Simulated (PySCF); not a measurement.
Gas-phase reaction: Li₂ + 2 Cl = 2 LiCl

Computed with PySCF (xtb for GFN2) and rigid-rotor harmonic-oscillator thermochemistry at 1 bar. Table values come from the NASA 1993 polynomials. After a fit of one offset per element over all species, the range-separated, M06-2X, PBE0/def2-QZVP and CCSD(T)/def2-TZVPP enthalpies, where run, lie to one side of the table for Li₂ (-29 kJ/mol): a fault of the table's entry, another state or a shared error of the levels is possible; this was not checked at source. † marks an energy on the PBE0/def2-TZVP geometry and frequencies; other levels use their own. CCSD(T) freezes the core. 6-31G* has spherical d functions here. Open shells (unrestricted): Cl (multiplicity 2); the rest are closed-shell singlets. GFN2 has no spin-polarisation term. Spin-orbit splitting is ignored; it lowers the true energy and changes the entropy of Cl. B3LYP is the form with VWN-RPA correlation. For Li the outer core is correlated in a valence basis, which is rough. CCSD(T) isn't extrapolated to the basis-set limit. The table's entry may be an old estimate for Li₂ (not checked at source).

```json
[
 {"level": "table", "ΔH°(298 K), kJ": "-849.9"},
 {"level": "B3LYP/6-31G*", "ΔH°(298 K), kJ": "(withheld)"},
 {"level": "CCSD(T)/def2-SVP†", "ΔH°(298 K), kJ": "(withheld)"},
 {"level": "GFN2-xTB", "ΔH°(298 K), kJ": "-779.6"},
 {"level": "HF/6-31G*", "ΔH°(298 K), kJ": "-670.3"},
 {"level": "HF/def2-TZVP†", "ΔH°(298 K), kJ": "-669.9"},
 {"level": "M06-2X/def2-TZVP†", "ΔH°(298 K), kJ": "-837.0"},
 {"level": "PBE/def2-SVP", "ΔH°(298 K), kJ": "-823.9"},
 {"level": "PBE/def2-TZVP†", "ΔH°(298 K), kJ": "(withheld)"},
 {"level": "PBE0/def2-QZVP†", "ΔH°(298 K), kJ": "(withheld)"},
 {"level": "r2SCAN/def2-TZVP†", "ΔH°(298 K), kJ": "-842.4"},
 {"level": "LDA/def2-TZVP†", "ΔH°(298 K), kJ": "-901.0"}
]
```

Problem. Some entries are withheld; supply them.

Solution. 
- B3LYP/6-31G*, ΔH°(298 K), kJ: -802.3
- CCSD(T)/def2-SVP†, ΔH°(298 K), kJ: -736.3
- PBE/def2-TZVP†, ΔH°(298 K), kJ: -823.1
- PBE0/def2-QZVP†, ΔH°(298 K), kJ: -829.1
